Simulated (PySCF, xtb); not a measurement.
Acid–base and redox partners of [AlH3]. All species are isolated molecules in the gas phase. Strings in code marks are SMILES.

Quantity: bond dissociation enthalpy (X–H) at 298 K, in kJ/mol. Enthalpy corrections at 298 K come from GFN2-xTB frequencies (xtb).

Case: H atom removed from Al1: `[AlH2]`. The other species in the difference include `[AlH3]` (neutral, multiplicity 1). Geometry of `[AlH2]` (neutral, multiplicity 2, Å):

```xyz
3

Al    -0.0001     0.5466     0.0000
H     -1.3658    -0.2735     0.0000
H      1.3658    -0.2732     0.0000
```

**Question.** Give the bond dissociation enthalpy (X–H) at 298 K at the level CAM-B3LYP-D3(BJ)/def2-TZVP (PySCF).

**Answer.** 351.5 kJ/mol.
